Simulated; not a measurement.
An input for the program (BaSrYBiO6 (F-43m)):

```yaml
crystal:
  lattice:
    - [0.0, 4.32835656, 4.32835656]
    - [4.32835656, 0.0, 4.32835656]
    - [4.32835656, 4.32835656, 0.0]
  atoms:
    - { symbol: Ba, position: [0.25, 0.25, 0.25] }
    - { symbol: Sr, position: [0.75, 0.75, 0.75] }
    - { symbol: "Y", position: [0.5, 0.5, 0.5] }
    - { symbol: Bi, position: [0.0, 0.0, 0.0] }
    - { symbol: O, position: [0.75582002, 0.24417998, 0.24417998] }
    - { symbol: O, position: [0.24417998, 0.75582002, 0.75582002] }
    - { symbol: O, position: [0.75582002, 0.75582002, 0.24417998] }
    - { symbol: O, position: [0.24417998, 0.24417998, 0.75582002] }
    - { symbol: O, position: [0.24417998, 0.75582002, 0.24417998] }
    - { symbol: O, position: [0.75582002, 0.24417998, 0.75582002] }
kpoints:
  mp_grid: { grid: [8, 8, 8] }
hamiltonian:
  xc: pbe
  pseudopotentials: { kind: paw, paw: { folder: soft_1 } }
scf:
  occupations: { method: fixed }
gw:
  n_empty_bands: 111
  ecut_chi: 110
  qp_bands: [v1, c1]
  qp_kpoints: []
  bse:
    transition_bands: [v4, c2]
    qp_source: scissors
    spin: singlet
    broadening: 0.05
    e_max: 6
    de: 0.05
    n_excitons: 8
    scissors: 1.455
```

```sh
dft run input.yaml --threads 2 --pin off --max-ram 92160MiB --backend cuda --events-out ev --progress --plain --runs-dir out --devices 1 --max-vram 13GiB
```

Estimate wall time and host memory on 1 × NVIDIA H100 80GB HBM3 (shared by 6 runs) with 2 threads of AMD EPYC 7R13 (Zen 3), shared host.

It took 2.1 min; on shared hardware allow 63 s to 4.2 min. Peak host memory was 4.2 GiB. The sizes that set the cost: 3143 plane waves a state, 29 irreducible k points, 152 bands summed, 411 plane waves in the screening, 4276 rows in the electron-hole matrix and 9 SCF cycles.

The kernel grows as the square of the matrix size, and full diagonalisation as its cube.

[Paths, hosts, dates, memory and timing lines, banners, echoed tables and standing remarks are left out of the program output.]

[Logs are printed without paths, hosts, clocks, repeated set-up lines and the standing remarks that a program may print on its own settings, such as how far it seeks lower states.]

[Runs of the session that timed out or met a known fault of the program may be left out.]

[Cells called generated may have been cut or substituted from an entry of the Crystallography Open Database or the Materials Project.]

[Hosts, paths, dates, database ids (printed as entryN), source tags and the programs' standing remarks are cut or masked in the printed files.]
